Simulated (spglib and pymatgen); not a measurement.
# KCuF3 structure problem

Space group I4/mcm (No. 140); a = b = 5.769 Å, c = 8.119 Å, α = β = γ = 90.00°

```tsv
atom	site	symmetry	x	y	z
K	4a	422	0.0000	0.0000	0.2500
Cu	4d	m.mm	0.0000	0.5000	0.0000
F	8h	m.2m	0.2432	0.2568	0.0000
F	4b	-42m	0.0000	0.5000	0.2500
```

Q: With the formal charges K +1, Cu +2, F -1, give the electrostatic site potentials and the Ewald energy per formula unit.

A: Ewald energy -43.80 eV per KCuF3 (-4226 kJ/mol). Potentials: K (4a) -9.52 V, Cu (4d) -21.90 V, F (8h) 11.41 V, F (4b) 11.45 V (zero of potential: the cell average). This is the point-charge term alone, without repulsion, polarisation or covalency.

Coordinates from mp-3682 of the Materials Project (computed, not measured). By spglib and pymatgen, symprec 0.01 Å.
